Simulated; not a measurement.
Consider RbZnBrCl2 (perovskite-derived) (P4/mmm).

```yaml
crystal:
  lattice:
    - [5.01841, 0.00000, 0.00000]
    - [0.00000, 5.01841, 0.00000]
    - [0.00000, 0.00000, 5.31680]
  atoms:
    - { symbol: Rb, position: [0.00000, 0.00000, 0.00000] }
    - { symbol: Zn, position: [0.50000, 0.50000, 0.50000] }
    - { symbol: Cl, position: [0.50000, 0.00000, 0.50000] }
    - { symbol: Cl, position: [0.00000, 0.50000, 0.50000] }
    - { symbol: Br, position: [0.50000, 0.50000, 0.00000] }
```

The structure was relaxed with PBE. The runs that relaxed it are not among those shown. PAW set soft_2, made with PBE.

Gaps computed with an electronic-structure code without a self-energy: PBE 0.89 eV, PBE+SOC 0.78 eV, r2SCAN 1.50 eV and HSE06 2.23 eV.

**Question.** What gap should G0W0 on PBE give (4×4×4 mesh, 399 empty bands, screening to 120 eV, default PAW files)?

About 2.65 eV: on its mesh the run moves the gap from 0.88 eV by +1.77 eV. A band edge moves to another state on the way. Among the scalar-relativistic levels given, HSE06 is nearest (−0.42 eV). Spin-orbit coupling is not in that value; its −0.10 eV at the PBE level would bring it to about 2.55 eV. Bands and cutoff are finite, so the gap is not at the basis limit. The miss can reach some tenths of an eV and take either sign; the mesh is an error of its own. The 4×4×4 mesh is coarse for this cell (its supercell is 20 Å along the shortest edge). The RPA ε∞ on it, from the PBE start, is 3.86 and 4.47; such meshes misread the long-range screening, most where the gap is narrow. A d shell, filled or nearly so, lies near the gap. One-shot GW converges very slowly in bands there, not always from below, and on a semilocal start the gap tends to come out low; starts rich in exact exchange can overshoot instead. The many-body steps are scalar-relativistic: spin-orbit coupling is not in them. The program marks a band-edge row as in doubt, so the gap is less sure than its digits.

Measured cost of this study's runs, whether or not they are used above (RbZnBrCl2, 5 atoms), all on 4 threads of Arm Neoverse V1, shared host:

| run | level | k-mesh | cutoff | empty bands | screening cutoff | frequencies | wall time |
| --- | --- | --- | --- | --- | --- | --- | --- |
| SCF and bands | PBE | 6×6×4 | 420 eV | – | – | – | 4.1 s |
| G0W0 | PBE | 4×4×4 | 420 eV | 399 | 120 eV | contour deformation | 5.6 min |
| SCF and bands | HSE06 | 4×4×4 | 420 eV | – | – | – | 54 s |
| SCF and bands | PBE, spin-orbit | 6×6×4 | 420 eV | – | – | – | 17 s |
| SCF and bands | r2SCAN | 6×6×4 | 500 eV | – | – | – | 6.7 s |

[Paths, hosts, dates, memory and timing lines, banners, echoed tables and standing remarks are left out of the program output.]

[Logs are printed without paths, hosts, clocks, repeated set-up lines and the standing remarks that a program may print on its own settings, such as how far it seeks lower states.]

[Runs of the session that timed out or met a known fault of the program may be left out.]

[Cells called generated may have been cut or substituted from an entry of the Crystallography Open Database or the Materials Project.]

[Hosts, paths, dates, database ids (printed as entryN), source tags and the programs' standing remarks are cut or masked in the printed files.]
